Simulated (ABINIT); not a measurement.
Input and output of a self-consistent single point for LiF (I4mm, 2 atoms in the cell) (ABINIT).

Method of the run: PBE, PAW (JTH v2.0 PBE PAW) (plane waves; ABINIT).

The change in words: 1 x 1 x 1 supercell, one F atom moved by 0.02 angstrom along z. Reference geometry:
```yaml
crystal:
  lattice:
    - [0.00000, 2.02104, 2.02104]
    - [2.02104, 0.00000, 2.02104]
    - [2.02104, 2.02104, 0.00000]
  atoms:
    - { symbol: Li, position: [0.00000, 0.00000, 0.00000] }
    - { symbol: F, position: [0.50000, 0.50000, 0.50000] }
```

Reference input (self-consistent single point, DFT, PBE, plane waves, PAW (JTH v2.0 PBE PAW)): pseudos = [Li.GGA_PBE-JTH.xml, F.GGA_PBE-JTH.xml]; ecut = 653 eV; pawecutdg = 1306 eV; pawxcdev = 0; ixc = 11; occopt = 3; tsmear = 0.05 eV; ngkpt = 10 10 10; nshiftk = 1; shiftk = 0 0 0; potentials = JTH v2.0 PBE PAW; nband = 10. This run's input differs from it in these lines:

```diff
@@ -5,4 +5,4 @@
 rprim
-        -0.0000000000    2.0210450000    2.0210450000
-         2.0210450000   -0.0000000000    2.0210450000
+         0.0000000000    2.0210450000    2.0210450000
+         2.0210450000    0.0000000000    2.0210450000
          2.0210450000    2.0210450000    0.0000000000
@@ -14,3 +14,3 @@
          0.0000000000    0.0000000000    0.0000000000
-         2.0210450000    2.0210450000    2.0210450000
+         2.0210450000    2.0210450000    2.0410452613
       Angstrom
```

Output (repeated stretches shortened):

```
--- !BeginCycle
solver: {iscf: 17, nstep: 80, nline: 4, wfoptalg: 10, }
tolerances: {tolvrs: 1.00E-11, }
...

     iter   Etot(hartree)      deltaE(h)  residm     nres2
 ETOT  1  -31.908811712639    -3.191E+01 2.062E+00 1.020E+01
 ETOT  2  -32.047716727574    -1.389E-01 2.093E-02 4.389E+00
 ETOT  3  -32.044783097058     2.934E-03 6.884E-03 3.185E-01
 ETOT  4  -32.044880693759    -9.760E-05 5.997E-03 2.138E-02
 ETOT  5  -32.044920154591    -3.946E-05 1.363E-03 2.803E-04
   [... 2 lines left out ...]
 ETOT  8  -32.044922082280    -2.084E-09 7.464E-04 4.208E-08
 ETOT  9  -32.044922082310    -2.954E-11 5.592E-04 1.679E-09
 ETOT 10  -32.044922082315    -5.102E-12 5.614E-04 4.201E-11
 ETOT 11  -32.044922082316    -1.414E-12 6.861E-04 1.246E-12
 At SCF step   11       nres2   =  1.25E-12 < tolvrs=  1.00E-11 =>converged.

 Cartesian components of stress tensor (hartree/bohr^3)
  sigma(1 1)= -2.90369910E-05  sigma(3 2)=  0.00000000E+00
  sigma(2 2)= -2.90369910E-05  sigma(3 1)=  0.00000000E+00
  sigma(3 3)= -3.06069630E-05  sigma(2 1)=  0.00000000E+00

 ----iterations are completed or convergence reached----

 reduced coordinates (array xred) for    2 atoms
       0.000000000000      0.000000000000      0.000000000000
       0.504947999995      0.504947999995      0.495052000005
 cartesian forces (eV/Angstrom) at end:
    1      0.00000000000000     0.00000000000000     0.03294365082393
    2     -0.00000000000000    -0.00000000000000    -0.03294365082393
 frms,max,avg= 1.9020026E-02 3.2943651E-02   0.000E+00  0.000E+00 -7.290E-04 e/A
   [... lines left out ...]
 Fermi (or HOMO) energy (eV) =   2.12628   Average Vxc (eV)=  -9.60840
   [... lines left out ...]
'-kT*entropy'       :  7.83995577207979E-16
total_energy        : -3.20449222065687E+01
total_energy_eV     : -8.71986678926779E+02
...

-Cartesian components of stress tensor (GPa)         [Pressure=  8.6969E-01 GPa]
- sigma(1 1)= -8.54297626E-01  sigma(3 2)=  0.00000000E+00
- sigma(2 2)= -8.54297626E-01  sigma(3 1)=  0.00000000E+00
- sigma(3 3)= -9.00487790E-01  sigma(2 1)=  0.00000000E+00

 Calculation completed.
```

The run converged in 11 iterations. Against the reference run the free energy stays essentially unchanged (within 1 meV/atom), the pressure moves little (0.81 to 0.87 GPa), the largest force goes from 0.000 to 0.033 eV/Å and the gap on the mesh hardly changes (8.964 to 8.963 eV).

The starting cell has typed, rounded lattice constants, without a prior relaxation at this level. Its lattice was rescaled by up to half a per cent. For this run, on top of that: 1 x 1 x 1 supercell, one F atom moved by 0.02 angstrom along z.

Cost on one core of a shared machine: roughly 30 s.
